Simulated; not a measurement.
## Stack of 2H-WSSe under 2H-MoSSe, shifted by two thirds of the diagonal in a perpendicular field

Wanted: the out-of-plane response of the stack of 2H-WSSe under 2H-MoSSe, shifted by two thirds of the diagonal. A positive field points along +c.

Program: an electronic-structure code. Level of theory: plane-wave DFT, PBE-D3(BJ), built-in PAW. Results are calculated unless marked as measured.

### Step 1. Starting point

The cell holds 6 atoms: 2 Se, 1 W, 2 S and 1 Mo. Cell: a = 3.250 Å, b = 3.250 Å, c = 51.048 Å, α = 90.0°, β = 90.0°, γ = 120.0°. Regions: layer 1: 2H-WSSe, 3 atoms (1 Se, 1 W and 1 S); layer 2: 2H-MoSSe, 3 atoms (1 Se, 1 Mo and 1 S). Vacuum lies along c.

### Step 2. Relaxation

The starting cell is a guess, so the in-plane lattice and the atoms are relaxed first, with the slab cut off from its images along the normal.

input.yaml

```yaml
crystal:
  lattice:
    - [3.25, 0.0, 0.0]
    - [-1.625, 2.8145825623, 0.0]
    - [0.0, 0.0, 51.0478841844]
  atoms:
    - { symbol: Se, position: [0.3333333333, 0.6666666667, 0.4015837351] }
    - { symbol: W, position: [0.0, 0.0, 0.4390136886] }
    - { symbol: S, position: [0.3333333333, 0.6666666667, 0.4722000371] }
    - { symbol: Se, position: [0.0, 0.0, 0.5319478611] }
    - { symbol: Mo, position: [0.6666666667, 0.3333333333, 0.5673739223] }
    - { symbol: S, position: [0.0, 0.0, 0.5984162649] }
  periodic: [true, true, false]
kpoints:
  mp_grid: { grid: [12, 12, 1] }
hamiltonian:
  xc: pbe
  dispersion: d3bj
scf:
  occupations: { method: fermi_dirac, width: 0.05 }
  convergence: { dr2_threshold: 1.0e-09 }
relax:
  f_tol: 0.004
  max_steps: 90
  cell: {}
output:
  write_potential: true
  write_density: true
  volumetric_format: npy
```

The run is started by

```
$ dft run input.yaml --threads 2 --pin off --max-ram 3072MiB --backend cpu --events-out ev --progress --plain --runs-dir out
```

Numbers of over 12 decimals in the logs are rounded to 6 here.

Log:

```text
Warning: relax.cell: scf.convergence.dr2_threshold = 1e-9 eV is looser than the 1.49284308522e-10 eV advised for a relaxation that steers and ends on the stress (1e-10 eV for each atom of the cell: 6, times the square of relax.cell.stress_2d_tol = 0.05 N/m over 20.0 Å (the atoms' height at the walk's start and 5 Å past either face), 2.494e-2 GPa, over a crystal's default 0.05). What an SCF threshold leaves in a stress goes as its square root, and in the free energy as the threshold itself, and one threshold admits the most on a small cell: [figures from the program's tests cut] Set scf.convergence.dr2_threshold to 1.49284308522e-10 eV or tighter. [rest of the remark cut]
Engine: dft, x86_64-unknown-linux-gnu
Pseudopotentials: kind: paw
Pseudopotential: Se, paw, valence charge 16, recommended cutoff 420 eV (normal), Se.paw
Pseudopotential: W, paw, valence charge 14, recommended cutoff 420 eV (normal), W.paw
Pseudopotential: S, paw, valence charge 6, recommended cutoff 420 eV (normal), S.paw
Pseudopotential: Mo, paw, valence charge 14, recommended cutoff 420 eV (normal), Mo.paw
Functional definition: PBE
  parameter kappa = 0.804
  parameter beta = 0.066725
  exchange = pbe_x(kappa = kappa, mu = beta*pi^2/3)
  correlation = pbe_c(beta = beta)
Crystal: 6 atoms, lattice volume = 466.955 Å³
Basis set: ecut = 420 eV, 9315 PW (Γ), exchange–correlation on 48×48×720 points (8 copies of the dense FFT grid, shifted against one another)
Bands: 44, of which v1, the nominal top of the filled ones, is band 36 counted from 1 (35 counted from 0)
Symmetry: 6 space group operations
Space group: P3m1 (ITA 156), of the structure as read, at distance tolerance 7.8e-5 Å
k-points: 19 of 144 (time reversal used)
Non-local potential: Se, projectors of the file, l = 0: 2, l = 1: 2, l = 2: 3, l = 3: 1
Non-local potential: W, projectors of the file, l = 0: 3, l = 1: 2, l = 2: 2, l = 3: 1
Non-local potential: S, projectors of the file, l = 0: 2, l = 1: 2, l = 2: 2
Non-local potential: Mo, projectors of the file, l = 0: 3, l = 1: 2, l = 2: 2, l = 3: 1
PAW form: soft (Blöchl's): semilocal exchange-correlation on the pseudo side does not see the compensation charge
PAW one-centre angular grid: Se, 590 points (default); XC on 64 Gauss nodes
PAW one-centre angular grid: W, 590 points (default); XC on 64 Gauss nodes
PAW one-centre angular grid: S, 110 points (default); XC on 64 Gauss nodes
PAW one-centre angular grid: Mo, 590 points (default); XC on 64 Gauss nodes
Initial density: superposition of atomic densities (neutral atoms: chi_scale 0, normalization atom), corrected by the library's trained network
Initial wavefunctions: pseudopotential atomic-orbital guess
Functional: x = pbe(κ = 0.804, μ = 0.219515), c = pbe(β = 0.066725)
SCF iter   1: F=—  HF=-28089.089387 eV  |F-HF|=—  |Δ(HF+E_count)|=         —  Δρ=3.28e-3  dr2=3.03e-1  ethr=1.77e-3  ⟨swp⟩=15.5  Hψ=5155  notcnv=0
preconditioner: auto → Resta (q_TF=auto, 1.998 Å⁻¹)  ε∞=2.8  [insulator: Δε(μ)=0.637 eV  Ē_g=7.660 eV  σ=0.050 eV  W_gap=1.00  n_scr=32 (ndim 8)  ℏωp=10.3 eV  f_vac=0.731  D(μ)=0.00/eV (n_scr^D=0)  ε∞_Penn≈2.8  vacuum switching on, ρ_ref=4.3e-3 e/Å³]
SCF iter   2: F=—  HF=-28089.145984 eV  |F-HF|=—  |Δ(HF+E_count)|=   5.66e-2  Δρ=4.20e-3  dr2=9.88e-1  ethr=4.20e-4  ⟨swp⟩=4.1  Hψ=1658  notcnv=0  defer=41  recentre
SCF iter   3: F=—  HF=-28089.077590 eV  |F-HF|=—  |Δ(HF+E_count)|=   6.84e-2  Δρ=1.73e-3  dr2=1.77e-2  ethr=4.20e-4  ⟨swp⟩=3.7  Hψ=1672  notcnv=0  defer=39
SCF iter   4: F=—  HF=-28089.084059 eV  |F-HF|=—  |Δ(HF+E_count)|=   6.47e-3  Δρ=6.56e-4  dr2=9.15e-3  ethr=2.46e-5  ⟨swp⟩=3.6  Hψ=2006  notcnv=0  defer=37
SCF iter   5: F=—  HF=-28089.083131 eV  |F-HF|=—  |Δ(HF+E_count)|=   9.28e-4  Δρ=2.10e-4  dr2=8.09e-4  ethr=1.27e-5  ⟨swp⟩=2.7  Hψ=1113  notcnv=0  defer=37
SCF iter   6: F=—  HF=-28089.083037 eV  |F-HF|=—  |Δ(HF+E_count)|=   9.46e-5  Δρ=1.46e-4  dr2=1.64e-4  ethr=1.12e-6  ⟨swp⟩=3.4  Hψ=1411  notcnv=0  defer=37
SCF iter   7: F=—  HF=-28089.083042 eV  |F-HF|=—  |Δ(HF+E_count)|=   5.89e-6  Δρ=1.20e-4  dr2=3.61e-4  ethr=2.28e-7  ⟨swp⟩=3.0  Hψ=1717  notcnv=0  defer=37
SCF iter   8: F=—  HF=-28089.083024 eV  |F-HF|=—  |Δ(HF+E_count)|=   1.83e-5  Δρ=2.74e-5  dr2=6.86e-6  ethr=2.28e-7  ⟨swp⟩=3.0  Hψ=1290  notcnv=0  defer=37
SCF iter   9: F=—  HF=-28089.083014 eV  |F-HF|=—  |Δ(HF+E_count)|=   9.75e-6  Δρ=2.68e-5  dr2=1.05e-5  ethr=9.53e-9  ⟨swp⟩=3.7  Hψ=1920  notcnv=0  defer=37
SCF iter  10: F=—  HF=-28089.083011 eV  |F-HF|=—  |Δ(HF+E_count)|=   3.24e-6  Δρ=7.48e-6  dr2=6.89e-7  ethr=9.53e-9  ⟨swp⟩=2.8  Hψ=1141  notcnv=0  defer=37
SCF iter  11: F=—  HF=-28089.082881 eV  |F-HF|=—  |Δ(HF+E_count)|=   1.30e-4  Δρ=2.30e-6  dr2=5.40e-8  ethr=9.57e-10  ⟨swp⟩=3.1  Hψ=1690  notcnv=0  defer=39
SCF iter  12: F=—  HF=-28089.082881 eV  |F-HF|=—  |Δ(HF+E_count)|=   5.81e-8  Δρ=8.24e-7  dr2=1.02e-8  ethr=7.51e-11  ⟨swp⟩=3.1  Hψ=1421  notcnv=0  defer=39
SCF iter  13: F=—  HF=-28089.082881 eV  |F-HF|=—  |Δ(HF+E_count)|=   9.18e-9  Δρ=6.12e-7  dr2=2.02e-8  ethr=1.42e-11  ⟨swp⟩=3.2  Hψ=1658  notcnv=0  defer=39
SCF iter  14: F=—  HF=-28089.082881 eV  |F-HF|=—  |Δ(HF+E_count)|=   1.20e-9  Δρ=3.07e-7  dr2=4.17e-9  ethr=1.42e-11  ⟨swp⟩=2.6  Hψ=995  notcnv=0  defer=39
SCF iter  15: F=-28089.082881 eV  HF=-28089.082881 eV  |F-HF|=3.49e-10  |Δ(HF+E_count)|=  9.39e-10  Δρ=1.52e-7  dr2=5.89e-10  ethr=1.39e-12  ⟨swp⟩=11.2  Hψ=6804  notcnv=0
SCF 1 converged in 15 iterations: F = -28089.082881 eV  dr2 = 5.89e-10
  greatest PAW one-centre occupation: 1.000 electrons in one spin orbital (limit 2), on the Se atom at site 3 (counted from 0), in its partial waves of l = 2
relax step   1: F+E_penalty+E_count = -28089.08288115 eV  Δ(F+E_penalty+E_count) = +0.000e0 eV  max|allowed force component| = 2.708e0 eV/Å  Δτ_max = 0.0000 Å  P = -10.727 N/m  Ω = 466.955 Å³  fix = [c, alpha, beta]  reactions: c +0.000 N/m  (15 SCF iters, accepted)
Crystal: 6 atoms, lattice volume = 461.700 Å³
Basis set: ecut = 420 eV, 9219 PW (Γ), exchange–correlation on 48×48×720 points (8 copies of the dense FFT grid, shifted against one another)
Initial density: handed on by an earlier stage of this run
Initial wavefunctions: those handed on with the density
iter 1 solved again at ethr=3.93e-4 eV; its pass at ethr=3.10e-3 eV (dr2=2.83e-1 eV) is discarded
SCF iter   1: F=—  HF=-28089.770221 eV  |F-HF|=—  |Δ(HF+E_count)|=         —  Δρ=5.83e-3  dr2=2.89e-1  ethr=3.93e-4  ⟨swp⟩=2.0  Hψ=5342  notcnv=0
[...]
SCF iter   9: F=—  HF=-28089.758150 eV  |F-HF|=—  |Δ(HF+E_count)|=   1.12e-5  Δρ=4.10e-5  dr2=1.29e-5  ethr=2.87e-8  ⟨swp⟩=3.8  Hψ=1777  notcnv=0  defer=40
SCF iter  10: F=—  HF=-28089.758152 eV  |F-HF|=—  |Δ(HF+E_count)|=   2.59e-6  Δρ=1.73e-5  dr2=1.43e-6  ethr=1.79e-8  ⟨swp⟩=2.9  Hψ=1374  notcnv=0  defer=40
SCF iter  11: F=—  HF=-28089.758022 eV  |F-HF|=—  |Δ(HF+E_count)|=   1.30e-4  Δρ=3.61e-6  dr2=6.48e-8  ethr=1.99e-9  ⟨swp⟩=3.3  Hψ=1574  notcnv=0  defer=40
SCF iter  12: F=—  HF=-28089.758022 eV  |F-HF|=—  |Δ(HF+E_count)|=   9.62e-8  Δρ=1.86e-6  dr2=1.02e-7  ethr=9.00e-11  ⟨swp⟩=3.5  Hψ=1788  notcnv=0  defer=40
SCF iter  13: F=—  HF=-28089.758022 eV  |F-HF|=—  |Δ(HF+E_count)|=   4.87e-9  Δρ=5.65e-7  dr2=6.79e-9  ethr=9.00e-11  ⟨swp⟩=2.7  Hψ=1164  notcnv=0  defer=40
SCF iter  14: F=-28089.758022 eV  HF=-28089.758022 eV  |F-HF|=7.79e-10  |Δ(HF+E_count)|=   1.91e-9  Δρ=2.18e-7  dr2=8.43e-10  ethr=1.39e-12  ⟨swp⟩=11.5  Hψ=7388  notcnv=0
SCF 3 converged in 14 iterations: F = -28089.758022 eV  dr2 = 8.43e-10
relax step   3: F+E_penalty+E_count = -28089.75802184 eV  Δ(F+E_penalty+E_count) = -3.652e-2 eV  max|allowed force component| = 9.946e-2 eV/Å  Δτ_max = 0.1944 Å  P = +0.526 N/m  Ω = 455.876 Å³  energy of the carried Pulay correction = +3.620e-4 eV  fix = [c, alpha, beta]  reactions: c +0.000 N/m  (14 SCF iters, accepted)
[...]
relax step   4: F+E_penalty+E_count = -28089.75982809 eV  Δ(F+E_penalty+E_count) = -1.806e-3 eV  max|allowed force component| = 2.051e-2 eV/Å  Δτ_max = 0.0473 Å  P = -0.103 N/m  Ω = 458.084 Å³  energy of the carried Pulay correction = +2.891e-4 eV  fix = [c, alpha, beta]  reactions: c -0.000 N/m  (14 SCF iters, accepted)
[...]
relax step   5: F+E_penalty+E_count = -28089.76017618 eV  Δ(F+E_penalty+E_count) = -3.481e-4 eV  max|allowed force component| = 5.971e-3 eV/Å  Δτ_max = 0.0152 Å  P = +0.007 N/m  Ω = 457.873 Å³  energy of the carried Pulay correction = +2.961e-4 eV  fix = [c, alpha, beta]  reactions: c +0.000 N/m  (11 SCF iters, accepted)
[...]
relax step   6: F+E_penalty+E_count = -28089.76018766 eV  Δ(F+E_penalty+E_count) = -1.148e-5 eV  max|allowed force component| = 1.466e-3 eV/Å  Δτ_max = 0.0036 Å  P = -0.003 N/m  Ω = 457.888 Å³  energy of the carried Pulay correction = +2.956e-4 eV  fix = [c, alpha, beta]  reactions: c -0.000 N/m  (10 SCF iters, accepted)
Initial wavefunctions: pseudopotential atomic-orbital guess (no wavefunctions were taken with the density)
iter 1 solved again at ethr=8.10e-8 eV; its pass at ethr=3.10e-3 eV (dr2=5.83e-5 eV) is discarded
SCF iter   1: F=—  HF=-28089.759932 eV  |F-HF|=—  |Δ(HF+E_count)|=         —  Δρ=1.49e-5  dr2=1.47e-7  ethr=8.10e-8  ⟨swp⟩=7.1  Hψ=10019  notcnv=0
preconditioner: auto → Resta (q_TF=auto, 2.004 Å⁻¹)  ε∞=2.6  [insulator: Δε(μ)=1.032 eV  Ē_g=8.259 eV  σ=0.050 eV  W_gap=1.00  n_scr=32 (ndim 8)  ℏωp=10.4 eV  f_vac=0.742  D(μ)=0.00/eV (n_scr^D=0)  ε∞_Penn≈2.6  vacuum switching on, ρ_ref=4.9e-3 e/Å³]
SCF iter   2: F=—  HF=-28089.759847 eV  |F-HF|=—  |Δ(HF+E_count)|=   8.50e-5  Δρ=7.57e-6  dr2=3.74e-8  ethr=2.05e-10  ⟨swp⟩=4.6  Hψ=2425  notcnv=0
SCF iter   3: F=—  HF=-28089.759847 eV  |F-HF|=—  |Δ(HF+E_count)|=   2.74e-8  Δρ=1.41e-6  dr2=1.10e-8  ethr=5.20e-11  ⟨swp⟩=3.0  Hψ=1714  notcnv=0
SCF iter   4: F=—  HF=-28089.759847 eV  |F-HF|=—  |Δ(HF+E_count)|=  6.26e-10  Δρ=7.54e-7  dr2=7.71e-9  ethr=1.53e-11  ⟨swp⟩=3.4  Hψ=1575  notcnv=0
SCF iter   5: F=-28089.759847 eV  HF=-28089.759847 eV  |F-HF|=5.53e-10  |Δ(HF+E_count)|=  3.42e-10  Δρ=3.09e-7  dr2=8.51e-10  ethr=1.39e-12  ⟨swp⟩=15.3  Hψ=7528  notcnv=0
SCF 7 converged in 5 iterations: F = -28089.759847 eV  dr2 = 8.51e-10
relax step   7: F+E_penalty+E_count = -28089.75984673 eV  Δ(F+E_penalty+E_count) = +3.409e-4 eV  max|allowed force component| = 1.391e-3 eV/Å  Δτ_max = 0.0000 Å  P = +0.001 N/m  Ω = 457.888 Å³  fix = [c, alpha, beta]  reactions: c +0.000 N/m  stress off target by 1.37e-3 N/m on what of the cell is left free  SCF on the basis re-selected at this cell (its energy is not comparable with the rows above)  (5 SCF iters)
basis re-selected at this cell: Δ(F+E_penalty+E_count) = +3.409e-4 eV, ΔP = +0.004 N/m vs the last step (what re-selecting the basis moved, of the pressure what is left beyond the Pulay correction that the steps carried, after the strain that the cell walked since its last selection, with what the two solves' SCF thresholds leave and, on support functions, any second-order correction that the steps lacked; it is no m [...]
WARN: The output density's exchange-correlation potential varies sharply where the density is thin. Do not read a vacuum level from v_tot or v_xc, or from such a field of the output density. On a cell that repeats whose density bears no net charge and no dipole along the vacuum's axis use v_es (v_loc + v_h of the components); under efield.dipole_correction with no amplitude use v_es + v_field, which holds any externa [...]
SCF converged after 5 iterations
Free energy (F): -28089.759847 eV
Harris-Foulkes:  -28089.759847 eV  (|F-HF|=5.53e-10)
Internal energy: -28089.759845 eV  (E = F + TS)
E sigma→0 (E₀):  -28089.759846 eV
Entropy (-TS):   -0.000002 eV (-0.000 meV/atom)
Fermi energy:    -4.603586 eV
--- Per-component energies (eV) ---
  E_band       = -2240.006379
  E_kinetic    = 1346.409605
  E_local      = -471757.175530  (includes V_loc(G=0)·N_el)
  E_nonlocal   = -990.803670
  E_hartree    = 234922.462968
  E_xc         = -855.345745
  E_vxc        = -842.168788  (∫ρ·V_xc dr)
  E_paw        = -16787.042614  (= ΣΔE_a)
  E_vpaw       = 158.810784  (= ΣTr[D̂ρ^β])
  E_aug_tail   = -0.001219  (compensation charges beyond the density's cutoff)
  E_ewald      = 226034.073382
  E_disp       = -2.337021  (pairwise vdW)
  E_smearing   = -0.000002  (= −TS)
  E_closure    = 0.000000  (closes the sum)
  Σ components = -28089.759847   (vs F -28089.759847, Δ=0.00e0)
--- Forces (eV/Å), atoms counted from 1 ---
  atom   1  Se     0.00000000    -0.00000000     0.00103638
  atom   2  W      0.00000000     0.00000000     0.00010047
  atom   3  S      0.00000000    -0.00000000    -0.00139148
  atom   4  Se     0.00000000    -0.00000000     0.00027683
  atom   5  Mo     0.00000000    -0.00000000    -0.00015051
  atom   6  S      0.00000000    -0.00000000     0.00012361
  max |Σ_I F_I| component: 4.71e-6 eV/Å
--- 2D stress c σ (N/m, compression-positive) ---
        0.001372      -0.000000       0.000000
       -0.000000       0.001372       0.000000
        0.000000       0.000000       0.000000
  P = ½ c Tr σ = 0.0014 N/m
--- Band table (eV; the first three rows and the last of 19) ---
  k-point 0: bands = [... 32 lower, -6.4134, -6.4134, -5.7012, -5.0809, -2.8292, -2.8292, -2.5671, -2.5671, ... 4 higher]
  k-point 1: bands = [... 32 lower, -6.5530, -6.4198, -5.6811, -5.2041, -2.9913, -2.8833, -2.7892, -2.5422, ... 4 higher]
  k-point 2: bands = [... 32 lower, -6.7897, -6.5077, -5.9355, -5.5276, -3.5691, -3.0974, -3.0297, -2.7305, ... 4 higher]
  k-point 18: bands = [... 32 lower, -8.1878, -7.4011, -5.7872, -5.2463, -3.9620, -3.5999, -2.7679, -2.5288, ... 4 higher]
  the weakly bound empty levels are not read free of the cell's end (no_gap_told)
--- Relaxed structure (6 steps of the walk, 6 accepted, 1 SCFs on fresh bases) ---
  F+E_penalty+E_count = -28089.75984673 eV   max|allowed force component| = 1.391e-3 eV/Å   (the final SCF, on the basis selected at the relaxed cell)
  cell:  # Å, volume = 457.8876 Å³
    - [3.218290, 0, 0]
    - [-1.609145, 2.787121, 0]
    - [0, 0, 51.0478841844]
  atoms:
    - { symbol: Se, position: [0.333333, 0.666667, 0.408127] }
    - { symbol: W, position: [-8.635067969261896e-17, 2.0045693500086683e-17, 0.441794] }
    - { symbol: S, position: [0.333333, 0.666667, 0.471989] }
    - { symbol: Se, position: [-8.635067969261896e-17, 2.0045693500086683e-17, 0.530595] }
    - { symbol: Mo, position: [0.666667, 0.333333, 0.563996] }
    - { symbol: S, position: [-8.635067969261896e-17, 2.0045693500086683e-17, 0.594035] }
```

The job ended after 7.1 min (2 threads of Intel Xeon at 2.50GHz (Skylake/Cascade Lake), shared host; peak memory 0.88 GiB).

The steps of the relaxation:

```csv
step,energy less that of the first step (eV),largest force component (eV/Å),volume (Å³)
1,0.0000,2.7080,466.96
2,-0.6386,0.9129,461.70
3,-0.6751,0.0995,455.88
4,-0.6769,0.0205,458.08
5,-0.6773,0.0060,457.87
6,-0.6773,0.0015,457.89
7*,-0.6770,0.0014,457.89
```

Relaxation steps marked * repeat the geometry before them on a plane-wave basis chosen anew for their cell, so energy and pressure can jump there.

The run keeps the 6 symmetry operations that it works with, so distortions that break them were not tested.

```csv
cell as run,before,after,change
a (Å),3.250,3.218,-1.0 %
b (Å),3.250,3.218,-1.0 %
```

The atoms that moved most (Å, along periodic axes as changes of fractional coordinates times the final cell, across vacuum about the mean position):

```csv
atom,dx,dy,dz,length
Se1,0.000,0.000,0.334,0.334
S6,0.000,0.000,-0.224,0.224
Mo5,0.000,0.000,-0.172,0.172
W2,0.000,0.000,0.142,0.142
Se4,0.000,0.000,-0.069,0.069
S3,0.000,0.000,-0.011,0.011
```

Final coordinates:

```xyz
6
Lattice="3.2183 0.0000 0.0000 -1.6091 2.7871 0.0000 0.0000 0.0000 51.0479" Properties=species:S:1:pos:R:3
Se    0.0000    1.8581   20.8340
W     0.0000    0.0000   22.5527
S     0.0000    1.8581   24.0940
Se    0.0000    0.0000   27.0857
Mo    1.6091    0.9290   28.7908
S     0.0000    0.0000   30.3242
```

The lattice constant a goes from 3.250 to 3.218 Å.

(Part 1 of 2 ends here.)

[Logs are printed without paths, hosts, clocks, repeated set-up lines and the standing remarks that a program may print on its own settings, such as how far it seeks lower states.]

[Hosts, paths, dates, database ids (printed as entryN), source tags and the programs' standing remarks are cut or masked in the printed files.]

[Maps of the electrostatic potential energy from the program leave out the sawtooth potential of an applied field or a dipole correction, so their vacuum need not be flat; planar profiles and work functions include it.]
